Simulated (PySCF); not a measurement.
Gas-phase reaction: SnS + 5 H₂S = SnH₄ + 6 SH

Energies from PySCF, thermal terms from the rigid-rotor harmonic-oscillator model, ideal gas at 1 bar. † marks an energy on the PBE0/def2-TZVP geometry and frequencies; other levels use their own. CCSD(T) freezes the core. Open shells (unrestricted): SH (multiplicity 2, electronic degeneracy 4); the rest are closed-shell singlets. Spin-orbit splitting is ignored; it lowers the true energy and changes the entropy of SH. Sn: scalar-relativistic def2 core potential, no spin-orbit coupling. CCSD(T) isn't extrapolated to the basis-set limit; its ΔH°(298 K) is 902.2 kJ in def2-SVP and 957.1 kJ in def2-TZVPP. The harmonic model lacks anharmonicity and excited electronic states, which grow with temperature; levels with a mode under 35 cm⁻¹ are left out. Warning, large T1 diagnostic: SnS (CCSD(T)/def2-TZVPP†).

```json
[
 {"level": "BLYP/def2-TZVP†", "ΔE electronic, kJ": "1012", "ΔH°(298 K), kJ": "979", "ΔS°(298 K), J/K": "144", "ΔG°(1800 K), kJ": "685"},
 {"level": "CCSD(T)/def2-TZVPP†", "ΔE electronic, kJ": "990", "ΔH°(298 K), kJ": "957", "ΔS°(298 K), J/K": "144", "ΔG°(1800 K), kJ": "663"},
 {"level": "HF/def2-TZVP†", "ΔE electronic, kJ": "624", "ΔH°(298 K), kJ": "591", "ΔS°(298 K), J/K": "144", "ΔG°(1800 K), kJ": "297"},
 {"level": "M06-2X/def2-TZVP†", "ΔE electronic, kJ": "1026", "ΔH°(298 K), kJ": "993", "ΔS°(298 K), J/K": "144", "ΔG°(1800 K), kJ": "698"},
 {"level": "PBE0/def2-TZVP", "ΔE electronic, kJ": "1007", "ΔH°(298 K), kJ": "974", "ΔS°(298 K), J/K": "144", "ΔG°(1800 K), kJ": "680"},
 {"level": "ωB97X-V/def2-TZVP†", "ΔE electronic, kJ": "996", "ΔH°(298 K), kJ": "963", "ΔS°(298 K), J/K": "144", "ΔG°(1800 K), kJ": "669"}
]
```
ΔH° is lowest at HF/def2-TZVP† and highest at M06-2X/def2-TZVP†. No reference value is set beside these.
